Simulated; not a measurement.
Input and output of a self-consistent single point for a (001) slab of In (cut from a parent of space group no. 139; 4 atoms in the cell) (unnamed code).

Method of the run: PBE (plane waves, PAW; the unnamed code).

```
In
1.0
    3.25975     0.00000     0.00000
    0.00000     3.25975     0.00000
    0.00000     0.00000    21.44731
In
4
Cartesian
  0.00000   0.00000   9.48241
  1.62987   1.62987   6.99999
  0.00000   0.00000  14.44731
  1.62987   1.62987  11.96489
```

Reference input (self-consistent single point, DFT, PBE, plane waves, default PAW files): basis.ecutwfc = 420 eV; kpoints.mp_grid.grid = 9 9 1; hamiltonian.xc = pbe; hamiltonian.pseudopotentials = {kind: paw} (the program's default PAW files); scf.occupations.method = fermi_dirac; scf.occupations.width = 0.1 eV. This run's input differs from it in these lines:

Input for the unnamed code:
```diff
@@ -14,3 +14,3 @@
   mp_grid:
-    grid: [9, 9, 1]
+    grid: [14, 14, 1]
 hamiltonian:
```

Output (repeated stretches shortened):

```
SCF iter   1: F=—  HF=-22391.020348 eV  |F-HF|=—  |Δ(HF+E_count)|=         —  Δρ=1.19e-3  dr2=2.60e-2  ethr=1.77e-3  ⟨swp⟩=6.4  Hψ=4843  notcnv=0
all-band conjugate gradients solve this SCF's bands
preconditioner: auto → LDOS
SCF iter   2: F=—  HF=-22391.014864 eV  |F-HF|=—  |Δ(HF+E_count)|=   5.48e-3  Δρ=9.49e-4  dr2=4.11e-3  ethr=5.00e-5  ⟨swp⟩=2.6  Hψ=2458  notcnv=0  defer=3
SCF iter   3: F=—  HF=-22391.014049 eV  |F-HF|=—  |Δ(HF+E_count)|=   8.14e-4  Δρ=3.51e-4  dr2=4.00e-4  ethr=7.90e-6  ⟨swp⟩=2.0  Hψ=2120  notcnv=0  defer=3
SCF iter   4: F=—  HF=-22391.013954 eV  |F-HF|=—  |Δ(HF+E_count)|=   9.55e-5  Δρ=6.30e-5  dr2=8.88e-6  ethr=7.70e-7  ⟨swp⟩=2.0  Hψ=2065  notcnv=0  defer=3
SCF iter   5: F=—  HF=-22391.014015 eV  |F-HF|=—  |Δ(HF+E_count)|=   6.08e-5  Δρ=2.76e-5  dr2=2.95e-6  ethr=1.71e-8  ⟨swp⟩=2.0  Hψ=2117  notcnv=0  defer=3
SCF iter   6: F=-22391.014014 eV  HF=-22391.014014 eV  |F-HF|=1.75e-9  |Δ(HF+E_count)|=   4.18e-7  Δρ=4.68e-6  dr2=8.92e-8  ethr=1.92e-10  ⟨swp⟩=6.8  Hψ=6331  notcnv=0
SCF 1 converged in 6 iterations: F = -22391.014014 eV  dr2 = 8.92e-8
Free energy (F): -22391.014014 eV
Internal energy: -22390.958768 eV  (E = F + TS)
E sigma→0 (E₀):  -22390.986391 eV
Entropy (-TS):   -0.055246 eV (-13.812 meV/atom)
Fermi energy:    2.676140 eV
--- Forces (eV/Å), atoms counted from 1 ---
  atom   1  In     0.00000000     0.00000000     0.04861143
  atom   2  In     0.00000000     0.00000000    -0.06956154
  atom   3  In     0.00000000     0.00000000     0.06956154
  atom   4  In     0.00000000     0.00000000    -0.04861143
--- Stress (GPa, compression-positive) ---
       -0.294867       0.000000       0.000000
        0.000000      -0.294867       0.000000
        0.000000       0.000000       0.278998
  P = ⅓ Tr σ = -0.1036 GPa (-1.036 kbar)
  The stress holds the Pulay correction. Without it, at fixed plane waves, as pw.x and ABINIT print it: P = -0.1233 GPa
```

The run converged in 6 iterations. Against the reference run the free energy goes up by 5.1 meV/atom and the largest force goes from 0.056 to 0.070 eV/Å.

The starting cell has typed, rounded lattice constants, without a prior relaxation at this level. The slab is cut from that crystal, and its faces are unrelaxed. Its lattice was rescaled by up to half a per cent.
